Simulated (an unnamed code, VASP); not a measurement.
# Cross-check of Ta3N2F2 between VASP and the unnamed code, part 2 of 2

One calculation is typed for both programs; each brings its own data sets. How far apart do they land? Of the first pair: The structure shown is the start of the unnamed-code relaxation below; VASP solves that cell, so the two are compared at the walk's first step.

VASP 6.6.1 and the unnamed code.

So far: The starting structure; the unnamed code: relaxation, PBE.

## (3) VASP: single point, PBE, start cell, pair 1

Level of this step: PBE, zero-moment start; plane waves and PAW (F, Ta_pv, N) (VASP).

The same cell, functional, mesh and smearing now go to VASP, with its own data sets.

Lines of VASP's logs that name or quote its potential files are left out.

The input, INCAR:

```
SYSTEM = Ta3N2F2
PREC = Accurate
ENCUT = 520
EDIFF = 1E-06
NELM = 200
ISMEAR = -1
SIGMA = 0.05
LREAL = .FALSE.
ALGO = Normal
GGA = PE
NBANDS = 39
ISPIN = 2
MAGMOM = -0 -0 -0 0 -0 0 0
LASPH = .TRUE.
LMAXMIX = 4
LORBIT = 11
LWAVE = .FALSE.
LCHARG = .FALSE.
ISIF = 2
GGA_COMPAT = .FALSE.
KPAR = 2
```

The input, POSCAR:

```
Ta3N2F2
1.0
    3.1200000000      0.0000000000      0.0000000000
   -1.5600000000      2.7019990000      0.0000000000
    0.0000000000      0.0000000000     22.3000000000
F Ta N
2 3 2
Direct
    0.6666666050      0.3333332100      0.6636771300
    0.6666666050      0.3333332100      0.3363228700
    0.3333333950      0.6666667900      0.6076233184
    0.6666666050      0.3333332100      0.5000000000
    0.0000000000      0.0000000000      0.3923766816
    0.0000000000      0.0000000000      0.5538116592
    0.3333333950      0.6666667900      0.4461883408
```

The input, KPOINTS:

```
Automatic mesh
0
Gamma
12 12 1
0 0 0
```

The projector-augmented-wave data sets are F, Ta_pv and N (PBE family, release 64).

Launch:

```
mpirun -np 2 vasp_std
```

Numbers of over 12 decimals in the logs are rounded to 6 here.

Log:

```text
[banner, memory and clock lines left out]
running    2 mpi-ranks, on    1 nodes
 distrk:  each k-point on    1 cores,    2 groups
 distr:  one band on    1 cores,    1 groups

 POSCAR found type information on POSCAR F TaN
 POSCAR found :  3 types and       7 ions
 LDA part: xc-table for (Slater+PW92), standard interpolation
 POSCAR, INCAR and KPOINTS ok, starting setup
 FFT: planning ... GRIDC
 FFT: planning ... GRID_SOFT
 FFT: planning ... GRID
 WAVECAR not read
 entering main loop
       N       E                     dE             d eps       ncg     rms          rms(c)
DAV:   1     0.536863675130E+03    0.53686E+03   -0.31499E+04  3332   0.132E+03
DAV:   2    -0.327239681344E+02   -0.56959E+03   -0.55632E+03  3540   0.382E+02
DAV:   3    -0.717490022127E+02   -0.39025E+02   -0.38189E+02  3568   0.981E+01
DAV:   4    -0.729437301032E+02   -0.11947E+01   -0.11736E+01  3855   0.174E+01
DAV:   5    -0.729689381802E+02   -0.25208E-01   -0.25144E-01  3686   0.238E+00    0.415E+01
DAV:   6    -0.651802956362E+02    0.77886E+01   -0.52656E+01  3927   0.392E+01    0.188E+01
DAV:   7    -0.662742299821E+02   -0.10939E+01   -0.15161E+01  3800   0.218E+01    0.116E+01
DAV:   8    -0.646997099072E+02    0.15745E+01   -0.24817E+01  3860   0.191E+01    0.540E+00
DAV:   9    -0.642541396841E+02    0.44557E+00   -0.13788E+00  3784   0.638E+00    0.141E+00
DAV:  10    -0.642110018721E+02    0.43138E-01   -0.19743E-01  3785   0.315E+00    0.590E-01
DAV:  11    -0.642133721933E+02   -0.23703E-02   -0.27848E-02  3977   0.105E+00    0.429E-01
DAV:  12    -0.642105632474E+02    0.28089E-02   -0.72950E-03  3714   0.508E-01    0.194E-01
DAV:  13    -0.642100402373E+02    0.52301E-03   -0.19788E-03  3813   0.352E-01    0.714E-02
DAV:  14    -0.642103476991E+02   -0.30746E-03   -0.55702E-04  3820   0.200E-01    0.537E-02
DAV:  15    -0.642106035293E+02   -0.25583E-03   -0.14253E-04  3804   0.650E-02    0.463E-02
DAV:  16    -0.642107356905E+02   -0.13216E-03   -0.20962E-04  3740   0.117E-01    0.187E-02
DAV:  17    -0.642109222956E+02   -0.18661E-03   -0.68689E-05  3702   0.386E-02    0.146E-02
DAV:  18    -0.642110089066E+02   -0.86611E-04   -0.17911E-05  3686   0.313E-02    0.788E-03
DAV:  19    -0.642110429649E+02   -0.34058E-04   -0.25981E-06  3300   0.930E-03    0.545E-03
DAV:  20    -0.642111057277E+02   -0.62763E-04   -0.63794E-06  3240   0.908E-03    0.314E-03
DAV:  21    -0.642111132250E+02   -0.74973E-05   -0.99794E-07  2764   0.378E-03    0.249E-03
DAV:  22    -0.642111177447E+02   -0.45197E-05   -0.23509E-07  2449   0.166E-03    0.125E-03
DAV:  23    -0.642111223132E+02   -0.45685E-05   -0.84005E-07  2686   0.250E-03    0.730E-04
DAV:  24    -0.642111226967E+02   -0.38350E-06   -0.38437E-07  2658   0.127E-03
   1 F= -.64211123E+02 E0= -.64203232E+02  d E =-.157810E-01  mag=    -0.0000
```

Hardware: 2 MPI ranks of Intel Xeon Platinum 8488C (Sapphire Rapids), shared host.

Parts of OUTCAR (step 3):

```text
ion  position               nearest neighbor table
   1  0.667  0.333  0.664-   3 2.19   3 2.19   3 2.19
   2  0.667  0.333  0.336-   5 2.19   5 2.19   5 2.19
   3  0.333  0.667  0.608-   6 2.16   6 2.16   6 2.16   1 2.19   1 2.19   1 2.19   4 3.00   4 3.00
                             4 3.00
   4  0.667  0.333  0.500-   7 2.16   6 2.16   6 2.16   6 2.16   7 2.16   7 2.16   3 3.00   5 3.00
                             5 3.00   5 3.00   3 3.00   3 3.00
   5  0.000  0.000  0.392-   7 2.16   7 2.16   7 2.16   2 2.19   2 2.19   2 2.19   4 3.00   4 3.00
                             4 3.00
   6  0.000  0.000  0.554-   3 2.16   4 2.16   4 2.16   3 2.16   4 2.16   3 2.16
   7  0.333  0.667  0.446-   4 2.16   5 2.16   5 2.16   5 2.16   4 2.16   4 2.16

  LATTYP: Found a hexagonal cell.
 ALAT       =     3.1200000000
 C/A-ratio  =     7.1474358974

 Subroutine GETGRP returns: Found 12 space group operations
 (whereof  6 operations were pure point group operations)

The static configuration has the point symmetry C_3v.
 The point group associated with its full space group is D_3d.

 Found     19 irreducible k-points:

   k-points           NKPTS =     19   k-points in BZ     NKDIM =     19   number of bands    NBANDS=     39

   dimension x,y,z NGX =    24 NGY =   24 NGZ =  168
   dimension x,y,z NGXF=    48 NGYF=   48 NGZF=  336

   ENCUT  =  520.0 eV  38.22 Ry    6.18 a.u.   5.80  5.80 41.46*2*pi/ulx,y,z

   NELECT =      57.0000    total number of electrons

 k-points in reciprocal lattice and weights: Automatic mesh
   0.00000000  0.00000000  0.00000000       0.007
   0.08333333  0.00000000  0.00000000       0.042
   0.16666667  0.00000000  0.00000000       0.042
   0.25000000 -0.00000000  0.00000000       0.042
   0.33333333  0.00000000  0.00000000       0.042
   0.41666667  0.00000000  0.00000000       0.042
   0.50000000 -0.00000000  0.00000000       0.021
   0.08333333  0.08333333  0.00000000       0.042
   0.16666667  0.08333333  0.00000000       0.083
[...]
0.33333333  0.25000000  0.00000000       0.083
   0.33333333  0.33333333  0.00000000       0.014

 average (electrostatic) potential at core
       1 -81.7559       2 -81.7559       3 -42.5138       4 -42.7284       5 -42.5138
       6 -69.3315       7 -69.3315

 E-fermi :   1.8496

 spin component 1
 k-point     1 :       0.0000    0.0000    0.0000
  band No.  band energies     occupation
    ...
     27      -0.2594      1.00000
     28       0.1985      1.00000
     29       1.1002      1.00000
     30       1.4494      0.99967
     31       1.4494      0.99967
     32       1.9810      0.06734
     33       2.5404      0.00000
     34       2.5404      0.00000
     35       2.6625      0.00000
     36       2.8482      0.00000
    ...

 k-point     2 :       0.0833    0.0000    0.0000
  band No.  band energies     occupation
    ...
     27      -0.0494      1.00000
     28       0.2671      1.00000
     29       1.2193      1.00000
     30       1.3930      0.99989
     31       1.5852      0.99497
     32       2.0834      0.00923
     33       2.4203      0.00001
     34       2.6769      0.00000
     35       2.9501      0.00000
     36       2.9761      0.00000
    ...

 k-point     3 :       0.1667    0.0000    0.0000
  band No.  band energies     occupation
    ...
     26      -1.2178      1.00000
     27       0.4735      1.00000
     28       0.5096      1.00000
     29       1.0085      1.00000
     30       1.7018      0.95051
     31       1.9747      0.07572
     32       2.2595      0.00028
     33       2.7846      0.00000
     34       3.0100      0.00000
     35       3.4036      0.00000
    ...

 k-point     4 :       0.2500   -0.0000    0.0000
  band No.  band energies     occupation
    ...
     25      -4.1893      1.00000
     26      -1.9335      1.00000
     27       0.4011      1.00000
     28       1.1751      1.00000
     29       1.3115      0.99998
     30       2.0962      0.00716
     31       2.5773      0.00000
     32       2.8012      0.00000
     33       3.2112      0.00000
     34       3.3951      0.00000
    ...

 k-point     5 :       0.3333    0.0000    0.0000
  band No.  band energies     occupation
    ...
     24      -4.4448      1.00000
     25      -4.1708      1.00000
     26      -2.5084      1.00000
     27       0.1283      1.00000
     28       1.8389      0.55310
     29       2.2378      0.00042
     30       2.6837      0.00000
     31       2.9074      0.00000
     32       3.2971      0.00000
     33       3.8307      0.00000
    ...

 k-point     6 :       0.4167    0.0000    0.0000
  band No.  band energies     occupation
    ...
     23      -5.3904      1.00000
     24      -4.4525      1.00000
     25      -4.0735      1.00000
     26      -2.8759      1.00000
     27      -0.0578      1.00000
     28       2.6887      0.00000
     29       2.8068      0.00000
     30       3.0554      0.00000
     31       3.3521      0.00000
     32       3.9318      0.00000
    ...

  Total        3.8645789      3.8645782      7.4749562      0.0000000      0.0000000      0.0000000
  in kB       32.9357928     32.9357864     63.7051577      0.0000000      0.0000000      0.0000000
  external PRESSURE =      43.1922456 kB  Pullay stress =       0.0000000 kB

  energy-cutoff  :      520.00
  volume of cell :      187.99
      direct lattice vectors                 reciprocal lattice vectors
     3.120000000  0.000000000  0.000000000     0.320512821  0.185048181  0.000000000
    -1.560000000  2.701999000  0.000000000     0.000000000  0.370096362  0.000000000
     0.000000000  0.000000000 22.300000000     0.000000000  0.000000000  0.044843049

 POSITION                                       TOTAL-FORCE (eV/Angst)
 -----------------------------------------------------------------------------------
      1.56000      0.90067     14.80000        -0.000000      0.000000      2.146620
      1.56000      0.90067      7.50000         0.000000     -0.000000     -2.146620
     -0.00000      1.80133     13.55000         0.000000      0.000000     -1.890581
      1.56000      0.90067     11.15000         0.000000      0.000000      0.000000
      0.00000      0.00000      8.75000        -0.000000      0.000000      1.890581
      0.00000      0.00000     12.35000         0.000000      0.000000      0.422750
     -0.00000      1.80133      9.95000        -0.000000      0.000000     -0.422750
 -----------------------------------------------------------------------------------
    total drift:                               -0.000000      0.000933      0.000053

  FREE ENERGIE OF THE ION-ELECTRON SYSTEM (eV)
  ---------------------------------------------------
  free  energy   TOTEN  =       -64.2111226967 eV

  energy  without entropy=      -64.1953417384  energy(sigma->0) =      -64.20323222

 total charge
# of ion       s       p       d       tot
------------------------------------------
    1        1.739   4.368   0.000   6.107
    2        1.739   4.368   0.000   6.107
    3        0.245   6.162   2.551   8.958
    4        0.277   6.247   2.479   9.003
    5        0.245   6.162   2.551   8.958
    6        1.227   2.559   0.000   3.786
    7        1.227   2.559   0.000   3.786
--------------------------------------------------
tot          6.699  32.425   7.581  46.704

 magnetization (x)
# of ion       s       p       d       tot
------------------------------------------
    1        0.000   0.000   0.000   0.000
    2        0.000   0.000   0.000   0.000
    3       -0.000  -0.000   0.000   0.000
    4       -0.000  -0.000   0.000  -0.000
    5       -0.000  -0.000   0.000   0.000
    6        0.000  -0.000   0.000  -0.000
    7        0.000  -0.000   0.000  -0.000
--------------------------------------------------
tot          0.000  -0.000   0.000   0.000

[... 1 further part left out ...]
```

This run allows spin, but its moments start at zero, where symmetry between the spins tends to hold them. Its electron count is odd, so without a moment it is a metal by construction.

## (4) Comparison

Known differences besides the potentials themselves: the data sets hold 63 valence electrons in the unnamed code (on its default PAW (the set named soft_2) files) and 57 in VASP; the cutoff is 420 eV in the unnamed code and 520 eV in VASP. Total energies have different zeros and are not compared.

Forces (eV/Å; atoms numbered as in POSCAR):

| atom | unnamed code x, y, z | VASP x, y, z |
| --- | --- | --- |
| F1 | 0.000, 0.000, 2.110 | 0.000, 0.000, 2.147 |
| F2 | 0.000, 0.000, -2.110 | 0.000, 0.000, -2.147 |
| Ta3 | 0.000, 0.000, -1.907 | 0.000, 0.000, -1.891 |
| Ta4 | 0.000, 0.000, 0.000 | 0.000, 0.000, 0.000 |
| Ta5 | 0.000, 0.000, 1.907 | 0.000, 0.000, 1.891 |
| N6 | 0.000, 0.000, 0.407 | 0.000, 0.000, 0.423 |
| N7 | 0.000, 0.000, -0.407 | 0.000, 0.000, -0.423 |

The forces differ by 13 meV/Å r.m.s., which is 1.5 % of the r.m.s. force of 0.892 eV/Å (both taken over all components). Moments aren't recorded for both runs of this pair, so they may hold unlike magnetic states. Where the cell holds vacuum, a pressure given here is an average over it and none of the material.

## (5) the unnamed code: relaxation, PBE

This run makes the geometry at which the two programs are then compared.

The structure compared here is the end of the unnamed-code relaxation.

This is the run of step 2 again, met here at its other cell.

## (6) VASP: single point, PBE, cell relaxed in part, pair 2

The same cell, functional, mesh and smearing now go to VASP, with its own data sets.

INCAR, as its differences from that of step 3:

```diff
@@ -2,3 +2,3 @@
 PREC = Accurate
-ENCUT = 520
+ENCUT = 600
 EDIFF = 1E-06
```

The input, POSCAR:

```
Ta3N2F2
1.0
    3.0664558419      0.0000000000      0.0000000000
   -1.5332279210      2.6556286587      0.0000000000
    0.0000000000      0.0000000000     22.3000000000
F Ta N
2 3 2
Direct
    0.6666666667      0.3333333333      0.6789466998
    0.6666666667      0.3333333333      0.3210533002
    0.3333333333      0.6666666667      0.6122913889
    0.6666666667      0.3333333333      0.5000000000
    0.0000000000      0.0000000000      0.3877086111
    0.0000000000      0.0000000000      0.5564102367
    0.3333333333      0.6666666667      0.4435897633
```

KPOINTS is that of step 3.

Launch:

```
mpirun -np 2 vasp_std
```

Log:

```text
[... set-up lines as in an earlier step ...]
 entering main loop
       N       E                     dE             d eps       ncg     rms          rms(c)
DAV:   1     0.582391408073E+03    0.58239E+03   -0.33497E+04  3220   0.148E+03
DAV:   2    -0.284091036978E+02   -0.61080E+03   -0.59560E+03  3532   0.409E+02
DAV:   3    -0.717064408717E+02   -0.43297E+02   -0.42365E+02  3584   0.105E+02
DAV:   4    -0.730482273787E+02   -0.13418E+01   -0.13199E+01  3914   0.189E+01
[...]
DAV:  21    -0.647126904797E+02   -0.55581E-05   -0.23114E-07  2499   0.153E-03    0.780E-04
DAV:  22    -0.647126920594E+02   -0.15797E-05   -0.61284E-08  2150   0.110E-03    0.388E-04
DAV:  23    -0.647126926178E+02   -0.55847E-06   -0.32766E-08  2020   0.790E-04
   1 F= -.64712693E+02 E0= -.64699195E+02  d E =-.269949E-01  mag=    -0.0000
```

OUTCAR, selected parts (step 6):

```text
  Total        0.2875539      0.2875539      0.2130229     -0.0000000      0.0000000      0.0000000
  in kB        2.5370022      2.5370022      1.8794377     -0.0000000      0.0000000      0.0000000
  external PRESSURE =       2.3178141 kB  Pullay stress =       0.0000000 kB

 POSITION                                       TOTAL-FORCE (eV/Angst)
 -----------------------------------------------------------------------------------
      1.53323      0.88521     15.14051         0.000000     -0.000000      0.024746
      1.53323      0.88521      7.15949        -0.000000      0.000000     -0.024746
     -0.00000      1.77042     13.65410        -0.000000     -0.000000      0.027921
      1.53323      0.88521     11.15000        -0.000000      0.000000     -0.000000
      0.00000      0.00000      8.64590         0.000000      0.000000     -0.027921
      0.00000      0.00000     12.40795        -0.000000      0.000000      0.019111
     -0.00000      1.77042      9.89205         0.000000     -0.000000     -0.019111
 -----------------------------------------------------------------------------------
    total drift:                               -0.000000      0.000000     -0.000000

  FREE ENERGIE OF THE ION-ELECTRON SYSTEM (eV)
  ---------------------------------------------------
  free  energy   TOTEN  =       -64.7126926178 eV

  energy  without entropy=      -64.6856976890  energy(sigma->0) =      -64.69919515

 magnetization (x)
# of ion       s       p       d       tot
------------------------------------------
    1        0.000   0.000   0.000   0.000
    2        0.000   0.000   0.000   0.000
    3       -0.000  -0.000  -0.000  -0.000
    4       -0.000  -0.000  -0.000  -0.000
    5       -0.000  -0.000  -0.000  -0.000
    6        0.000   0.000   0.000   0.000
    7        0.000   0.000   0.000   0.000
--------------------------------------------------
tot         -0.000   0.000  -0.000  -0.000

[... 1 part as in an earlier step ...]

[... 2 further parts left out ...]
[key lines of the parts left out:]
E-fermi :   0.7839
```

## (7) Side by side

What differs besides the data sets and the points named for the pairs above, as far as they apply: the data sets hold 63 valence electrons in the unnamed code (on its default PAW (the set named soft_2) files) and 57 in VASP; the cutoff is 420 eV in the unnamed code and 600 eV in VASP; the unnamed code's pressure holds a Pulay correction, VASP's none. Total energies have different zeros and are not compared.

Compared:

| quantity | unnamed code | VASP | difference |
| --- | --- | --- | --- |
| pressure (GPa) | 0.04 | 0.23 | -0.19 |

The largest component of a force difference here is 23 meV/Å. Where the cell holds vacuum, a pressure given here is an average over it and none of the material.

## (8) What came out

| Quantity | Value |
| --- | --- |
| r.m.s. force difference (single point, PBE, start cell, pair 1) | 1.5 % of the r.m.s. force |
| difference in pressure (single point, PBE, cell relaxed in part, pair 2) | -0.19 GPa |
| r.m.s. force difference (single point, PBE, cell relaxed in part, pair 2) | 11 meV/Å |

**Reading.** The r.m.s. force difference is 11 meV/Å (single point, PBE, cell relaxed in part, pair 2), at about the 12 meV/Å picked in this series as the mark of a large difference. The data sets hold unlike numbers of valence electrons (63 in the unnamed code and 57 in VASP), so part of the differences may come from the potentials. Such differences can come from data sets, numerical settings and the points named under the comparisons, not from the functional's error against experiment.

[Lines on the potential files, build, host, timing and source positions are cut from VASP's logs without a mark.]

[Logs are printed without paths, hosts, clocks, repeated set-up lines and the standing remarks that a program may print on its own settings, such as how far it seeks lower states.]

[Hosts, paths, dates, database ids (printed as entryN), source tags and the programs' standing remarks are cut or masked in the printed files.]

[VASP runs that did not converge can be left out without a line of their own.]
